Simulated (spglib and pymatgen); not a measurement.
Simulated powder pattern, Cu Kα1, λ = 1.54056 Å (kinematic, ideal powder, no thermal factors, no anomalous dispersion; the 14 strongest lines at most, above 1 %, up to 2θ = 90°):

```tsv
2θ (°)	I/Imax (%)
29.14	11
33.67	8.3
35.42	8.6
36.58	21
37.30	16
37.51	100
40.17	10
43.34	12
45.73	13
47.19	25
51.67	16
57.31	14
72.55	11
81.23	9.7
```

Task: To which candidate does the pattern belong?
(A) PrCo3P2, Pmmn, origin choice 1 (No. 59), a = 3.7746 Å, b = 10.6807 Å, c = 12.4097 Å, α = β = γ = 90.00°
(B) Pr6Ni20P13, P-6 (No. 174), a = b = 12.7462 Å, c = 3.8491 Å, α = β = 90.00°, γ = 120.00°
(C) PrYNi4, F-43m (No. 216), a = b = c = 7.2960 Å, α = β = γ = 90.00°
(D) Pr3(GaNi2)2, C2/m (No. 12), a = 9.9539 Å, b = 4.1010 Å, c = 8.0840 Å, α = γ = 90.00°, β = 98.94°

Result: B, Pr6Ni20P13, P-6 (No. 174), a = b = 12.7462 Å, c = 3.8491 Å, α = β = 90.00°, γ = 120.00°

Other candidates: PrYNi4, DFT-relaxed, Materials Project mp-1219745; PrCo3P2, DFT-relaxed, Materials Project mp-1204360; Pr3(GaNi2)2, DFT-relaxed, Materials Project mp-1205884.

Coordinates from mp-1210024 of the Materials Project (computed, not measured). Worked out with spglib and pymatgen to 0.01 Å.
